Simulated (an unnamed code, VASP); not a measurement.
# Cross-check of TiC between VASP and the unnamed code

One calculation is typed for both programs; each brings its own data sets. How far apart do they land? The cell is taken from a series of runs on this material, whose earlier steps may have relaxed, scaled, displaced or heated it; both programs get it as it stands.

Method: plane waves, with VASP 6.6.1 beside it; LDA, in the unnamed code.

### 1. The starting structure

It takes space group Fm-3m (No. 225, cubic). Conventional cell: a = 4.261 Å, b = 4.261 Å, c = 4.261 Å, α = 90.00°, β = 90.00°, γ = 90.00°. C has 6 Ti at 2.13 Å nearest. Ti has 6 C at 2.13 Å nearest. Farther neighbours are not listed.

### 2. The unnamed code: relaxation of cell and atoms, LDA

The unnamed code runs on its PAW soft_1 files.

The relaxed volume is the usual yardstick between codes: in a stiff, nearly cubic crystal its relative difference is about their pressure difference at one cell divided by the bulk modulus.

File input.yaml:

```yaml
crystal:
  lattice:
    - [4.2607653262, 0.0, 0.0]
    - [0.0, 4.2607653262, 0.0]
    - [0.0, 0.0, 4.2607653262]
  atoms:
    - { symbol: C, position: [0.5, 0.5, 0.5] }
    - { symbol: C, position: [0.0, 0.0, 0.5] }
    - { symbol: C, position: [0.0, 0.5, 0.0] }
    - { symbol: C, position: [0.5, 0.0, 0.0] }
    - { symbol: Ti, position: [0.0, 0.0, 0.0] }
    - { symbol: Ti, position: [0.5, 0.5, 0.0] }
    - { symbol: Ti, position: [0.5, 0.0, 0.5] }
    - { symbol: Ti, position: [0.0, 0.5, 0.5] }
kpoints:
  mp_grid: { grid: [10, 10, 10] }
hamiltonian:
  xc: lda
  pseudopotentials: { kind: paw, paw: { folder: soft_1 }, xc_functional: pbe }
scf:
  occupations: { method: methfessel_paxton, width: 0.2 }
output:
  forces: true
  stress: true
  eigenvalues: true
relax:
  adjacent_minimum: "off"
  f_tol: 0.001
  max_steps: 60
  cell: { stress_tol: 0.01 }
```

Started as:

```console
> dft run input.yaml --threads 4 --pin off --max-ram 16384MiB --backend cpu --events-out ev --progress --plain --runs-dir out
```

Numbers of over 12 decimals in the logs are rounded to 6 here.

The program printed:

```text
Engine: dft, aarch64-unknown-linux-gnu
Pseudopotentials: kind: paw
Pseudopotential: C, paw, valence charge 4, recommended cutoff 420 eV (normal), soft_1/C.paw
Pseudopotential: Ti, paw, valence charge 12, recommended cutoff 420 eV (normal), soft_1/Ti.paw
Functional definition: SPW92
  exchange = slater_x
  correlation = pw_c
Crystal: 8 atoms, lattice volume = 77.350 Å³
Basis set: ecut = 420 eV, 1503 PW (Γ)
Bands: 40, of which v1, the nominal top of the filled ones, is band 32 counted from 1 (31 counted from 0)
Symmetry: 192 space group operations
Space group: Fm-3m (ITA 225), of the structure as read, at distance tolerance 4.3e-5 Å
k-points: 56 of 1000
Non-local potential: C, projectors of the file, l = 0: 2, l = 1: 2, l = 2: 1
Non-local potential: Ti, projectors of the file, l = 0: 3, l = 1: 2, l = 2: 3, l = 3: 1
PAW form: soft (Blöchl's): semilocal exchange-correlation on the pseudo side does not see the compensation charge
PAW frozen core: C, regenerated for the run's functional, and the local potential with it (the file was generated under x = pbe(κ = 0.804, μ = 0.219515), c = pbe(β = 0.066725))
PAW frozen core: Ti, regenerated for the run's functional, and the local potential with it (the file was generated under x = pbe(κ = 0.804, μ = 0.219515), c = pbe(β = 0.066725))
PAW one-centre angular grid: C, 110 points (default); XC on 64 Gauss nodes
PAW one-centre angular grid: Ti, 590 points (default); XC on 64 Gauss nodes
Initial density: superposition of atomic densities (chi_scale 0.1, normalization cell, long waves kept (reshape's long-wave potential 0.00 eV rms))
Initial wavefunctions: pseudopotential atomic-orbital guess
Functional: x = slater, c = lda
SCF iter   1: F=—  HF=-10784.930653 eV  |F-HF|=—  |Δ(HF+E_count)|=         —  Δρ=1.44e-1  dr2=2.05e1  ethr=3.10e-3  ⟨swp⟩=3.6  Hψ=6844  notcnv=0
preconditioner: auto → Kerker (q_TF=auto, 2.643 Å⁻¹)  [metal: Δε(μ)=0.008 eV  Ē_g=19.205 eV  σ=0.200 eV  W_gap=0.03  n_scr=26 (ndim 8)  ℏωp=31.6 eV  f_vac=0.000  D(μ)=0.91/eV (n_scr^D=0)]
SCF iter   2: F=—  HF=-10780.819416 eV  |F-HF|=—  |Δ(HF+E_count)|=    4.11e0  S|Δr|=    0.00e0  Δρ=3.14e-2  dr2=3.00e-1  ethr=3.10e-3  ⟨swp⟩=3.0  Hψ=5190  notcnv=0  defer=135
SCF iter   3: F=—  HF=-10780.757974 eV  |F-HF|=—  |Δ(HF+E_count)|=   6.14e-2  S|Δr|=    0.00e0  Δρ=1.71e-2  dr2=1.03e-1  ethr=4.68e-4  ⟨swp⟩=2.4  Hψ=3480  notcnv=0  defer=133
SCF iter   4: F=—  HF=-10780.745778 eV  |F-HF|=—  |Δ(HF+E_count)|=   1.22e-2  S|Δr|=    0.00e0  Δρ=3.72e-3  dr2=5.41e-3  ethr=1.61e-4  ⟨swp⟩=2.0  Hψ=2820  notcnv=0  defer=133
SCF iter   5: F=—  HF=-10780.745120 eV  |F-HF|=—  |Δ(HF+E_count)|=   6.58e-4  S|Δr|=    0.00e0  Δρ=6.33e-4  dr2=2.74e-4  ethr=8.45e-6  ⟨swp⟩=2.5  Hψ=3266  notcnv=0  defer=133
SCF iter   6: F=—  HF=-10780.745075 eV  |F-HF|=—  |Δ(HF+E_count)|=   4.50e-5  S|Δr|=    0.00e0  Δρ=9.76e-5  dr2=5.89e-6  ethr=4.28e-7  ⟨swp⟩=2.0  Hψ=2998  notcnv=0  defer=133
SCF iter   7: F=—  HF=-10780.745061 eV  |F-HF|=—  |Δ(HF+E_count)|=   1.44e-5  S|Δr|=    0.00e0  Δρ=2.07e-5  dr2=2.78e-7  ethr=9.21e-9  ⟨swp⟩=2.0  Hψ=2934  notcnv=0  defer=133
SCF iter   8: F=-10780.745061 eV  HF=-10780.745061 eV  |F-HF|=9.77e-9  |Δ(HF+E_count)|=   3.13e-8  S|Δr|=    0.00e0  Δρ=3.68e-6  dr2=1.23e-8  ethr=1.56e-10  ⟨swp⟩=9.1  Hψ=8445  notcnv=0
SCF 1 converged in 8 iterations: F = -10780.745061 eV  dr2 = 1.23e-8
  greatest PAW one-centre occupation: 0.998 electrons in one spin orbital (limit 2), on the Ti atom at site 7 (counted from 0), in its partial waves of l = 0
relax step   1: F+E_penalty+E_count = -10780.74506071 eV  Δ(F+E_penalty+E_count) = +0.000e0 eV  max|allowed force component| = 7.094e-30 eV/Å  Δτ_max = 0.0000 Å  P = -0.000 GPa  Ω = 77.350 Å³  (8 SCF iters, dr2 threshold 1.00e-7 eV, accepted)
Initial density: handed on by an earlier stage of this run
Initial wavefunctions: pseudopotential atomic-orbital guess (no wavefunctions were taken with the density)
iter 1 solved again at ethr=7.67e-8 eV; its pass at ethr=3.10e-3 eV (dr2=4.91e-5 eV) is discarded
SCF iter   1: F=—  HF=-10780.745058 eV  |F-HF|=—  |Δ(HF+E_count)|=         —  Δρ=3.85e-6  dr2=1.35e-8  ethr=7.67e-8  ⟨swp⟩=3.0  Hψ=12868  notcnv=0
preconditioner: auto → Kerker (q_TF=auto, 2.643 Å⁻¹)  [metal: Δε(μ)=0.008 eV  Ē_g=6.924 eV  σ=0.200 eV  W_gap=0.03  n_scr=26 (ndim 8)  ℏωp=23.9 eV  f_vac=0.000  D(μ)=1.34/eV (n_scr^D=6)]
SCF iter   2: F=—  HF=-10780.745061 eV  |F-HF|=—  |Δ(HF+E_count)|=   3.03e-6  S|Δr|=    0.00e0  Δρ=1.36e-6  dr2=1.40e-9  ethr=2.11e-11  ⟨swp⟩=2.6  Hψ=3935  notcnv=0
SCF iter   3: F=—  HF=-10780.745061 eV  |F-HF|=—  |Δ(HF+E_count)|=  2.00e-10  S|Δr|=    0.00e0  Δρ=5.43e-7  dr2=1.76e-10  ethr=2.19e-12  ⟨swp⟩=2.0  Hψ=2783  notcnv=0
SCF iter   4: F=—  HF=-10780.745061 eV  |F-HF|=—  |Δ(HF+E_count)|=  1.82e-11  S|Δr|=    0.00e0  Δρ=8.58e-8  dr2=5.35e-12  ethr=1.00e-12  ⟨swp⟩=1.0  Hψ=2240  notcnv=0
SCF iter   5: F=-10780.745061 eV  HF=-10780.745061 eV  |F-HF|=0.00e0  |Δ(HF+E_count)|=    0.00e0  S|Δr|=    0.00e0  Δρ=1.71e-8  dr2=1.25e-13  ethr=1.00e-12  ⟨swp⟩=4.9  Hψ=7261  notcnv=0
SCF 2 converged in 5 iterations: F = -10780.745061 eV  dr2 = 1.25e-13
relax step   2: F+E_penalty+E_count = -10780.74506072 eV  Δ(F+E_penalty+E_count) = -7.647e-9 eV  max|allowed force component| = 7.511e-30 eV/Å  Δτ_max = 0.0000 Å  P = -0.000 GPa  Ω = 77.350 Å³  stress off target by 2.38e-4 GPa  SCF on the basis re-selected at this cell (its energy is not comparable with the rows above)  (5 SCF iters)
basis re-selected at this cell: Δ(F+E_penalty+E_count) = -7.647e-9 eV, ΔP = -0.000 GPa vs the last step (what re-selecting the basis moved, of the pressure what is left beyond the Pulay correction that the steps carried, after the strain that the cell walked since its last selection, with what the two solves' SCF thresholds leave and, on support functions, any second-order correction that the steps lacked; it is no m [...]
SCF converged after 5 iterations
Stability not checked: this state was not tested for a lower state beside it, because cold or Methfessel-Paxton smearing, or corrected tetrahedra, fill the levels in a way that the test cannot read (fill_not_monotonic; see scf.lower_state_search)
Free energy (F): -10780.745061 eV
Harris-Foulkes:  -10780.745061 eV  (|F-HF|=0.00e0)
Internal energy: -10780.744720 eV  (E = F + TS)
E sigma→0 (E₀):  -10780.744976 eV
Entropy (-TS):   -0.000340 eV (-0.043 meV/atom)
Fermi energy:    15.219138 eV
Step filling:    the computed levels leave a gap of 0.0081 eV = 0.0 smearing widths at the electron count; against every level under it full and every level over it empty, smearing changes F+E_penalty+E_count by -1.562 meV and its σ→0 estimate by -1.477 meV
--- Per-component energies (eV) ---
  E_band       = -399.356137
  E_kinetic    = 1474.923396
  E_local      = -3218.673820  (includes V_loc(G=0)·N_el)
  E_nonlocal   = 354.610861
  E_hartree    = 1270.117237
  E_xc         = -656.196752
  E_vxc        = -822.867289  (∫ρ·V_xc dr)
  E_paw        = -4341.585734  (= ΣΔE_a)
  E_vpaw       = -727.583465  (= ΣTr[D̂ρ^β])
  E_aug_tail   = -0.000287  (compensation charges beyond the density's cutoff)
  E_ewald      = -5665.494754
  E_core_change = 1.555133  (= ΣΔE_core)
  E_smearing   = -0.000340  (= −TS)
  E_closure    = 0.000000  (closes the sum)
  Σ components = -10780.745061   (vs F -10780.745061, Δ=0.00e0)
--- Forces (eV/Å), atoms counted from 1 ---
  atom   1  C     -0.00000000    -0.00000000    -0.00000000
  atom   2  C     -0.00000000    -0.00000000     0.00000000
  atom   3  C      0.00000000    -0.00000000     0.00000000
  atom   4  C      0.00000000     0.00000000     0.00000000
  atom   5  Ti     0.00000000     0.00000000    -0.00000000
  atom   6  Ti     0.00000000     0.00000000    -0.00000000
  atom   7  Ti     0.00000000     0.00000000    -0.00000000
  atom   8  Ti     0.00000000     0.00000000    -0.00000000
  max |Σ_I F_I| component: 1.99e-29 eV/Å
--- Stress (GPa, compression-positive) ---
       -0.000238      -0.000000       0.000000
        0.000000      -0.000238      -0.000000
        0.000000      -0.000000      -0.000238
  P = ⅓ Tr σ = -0.0002 GPa (-0.002 kbar)
--- Band table (eV; the first three rows and the last of 56) ---
  k-point 0: bands = [... 28 lower, 15.2034, 15.2034, 15.2034, 15.2034, 15.8228, 15.8228, 15.8228, 16.9274, ... 4 higher]
  k-point 1: bands = [... 28 lower, 15.1524, 15.1524, 15.4780, 15.4780, 15.6196, 15.6196, 15.6569, 15.7444, ... 4 higher]
  k-point 2: bands = [... 28 lower, 14.4017, 15.0259, 15.0259, 15.2811, 15.2811, 15.5242, 16.0915, 16.0915, ... 4 higher]
  k-point 55: bands = [... 28 lower, 12.1052, 12.1052, 12.1052, 12.1052, 18.2486, 18.2486, 18.2486, 18.2486, ... 4 higher]
--- Relaxed structure (1 steps of the walk, 1 accepted, 1 SCFs on fresh bases) ---
  F+E_penalty+E_count = -10780.74506072 eV   max|allowed force component| = 7.511e-30 eV/Å   (the final SCF, on the basis selected at the relaxed cell)
  cell:  # Å, volume = 77.3504 Å³
    - [4.2607653262, 0.0, 0.0]
    - [0.0, 4.2607653262, 0.0]
    - [0.0, 0.0, 4.2607653262]
  atoms:
    - { symbol: C, position: [0.5, 0.5, 0.5] }
    - { symbol: C, position: [0.0, 0.0, 0.5] }
    - { symbol: C, position: [0.0, 0.5, 0.0] }
    - { symbol: C, position: [0.5, 0.0, 0.0] }
    - { symbol: Ti, position: [0.0, 0.0, 0.0] }
    - { symbol: Ti, position: [0.5, 0.5, 0.0] }
    - { symbol: Ti, position: [0.5, 0.0, 0.5] }
    - { symbol: Ti, position: [0.0, 0.5, 0.5] }
```

The job ended after 5.1 s (4 threads of Arm Neoverse V2, shared host; peak memory 0.47 GiB).

[end of part 1 of 2]

[Lines on the potential files, build, host, timing and source positions are cut from VASP's logs without a mark.]

[Logs are printed without paths, hosts, clocks, repeated set-up lines and the standing remarks that a program may print on its own settings, such as how far it seeks lower states.]

[Hosts, paths, dates, database ids (printed as entryN), source tags and the programs' standing remarks are cut or masked in the printed files.]

[VASP runs that did not converge can be left out without a line of their own.]
